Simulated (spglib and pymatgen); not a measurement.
```cif
data_Ca4Ge8Ni4
_chemical_formula_sum 'Ca4 Ni4 Ge8'
_space_group_name_H-M_alt 'Cmcm'
_space_group_IT_number 63
_space_group_name_Hall '-C 2c 2'
_cell_length_a 4.21249
_cell_length_b 17.08807
_cell_length_c 4.05555
_cell_angle_alpha 90.000
_cell_angle_beta 90.000
_cell_angle_gamma 90.000
loop_
_atom_site_label
_atom_site_type_symbol
_atom_site_symmetry_multiplicity
_atom_site_Wyckoff_symbol
_atom_site_fract_x
_atom_site_fract_y
_atom_site_fract_z
_atom_site_occupancy
Ca1 Ca 4 c 0.00000 0.10889 0.75000 1
Ni1 Ni 4 c 0.00000 0.67861 0.25000 1
Ge1 Ge 4 c 0.00000 0.25003 0.25000 1
Ge2 Ge 4 c 0.00000 0.54294 0.25000 1
```

**Question.** Describe the stacking of atomic layers parallel to (011) and the surface mesh of an ideal cut.

**Answer.** Surface mesh 4.212 Å × 17.563 Å, angle 90.0°, area 73.98 Å². The stacking repeats (up to a lateral shift) every 1.973 Å. Layers (atoms within 0.1 Å grouped), per mesh:

```json
[
 {"layer": "1", "height (Å)": "0.00", "atoms": "Ge", "gap to next (Å)": "0.26"},
 {"layer": "2", "height (Å)": "0.26", "atoms": "Ca", "gap to next (Å)": "0.28"},
 {"layer": "3", "height (Å)": "0.54", "atoms": "Ni", "gap to next (Å)": "0.28"},
 {"layer": "4", "height (Å)": "0.82", "atoms": "Ge2", "gap to next (Å)": "0.28"},
 {"layer": "5", "height (Å)": "1.10", "atoms": "Ni", "gap to next (Å)": "0.28"},
 {"layer": "6", "height (Å)": "1.37", "atoms": "Ca", "gap to next (Å)": "0.26"},
 {"layer": "7", "height (Å)": "1.63", "atoms": "Ge", "gap to next (Å)": "0.34"}
]
```

The structure is the DFT-relaxed one (GGA, GGA+U or r2SCAN) of Materials Project entry mp-13512. Worked out with spglib and pymatgen to 0.01 Å.
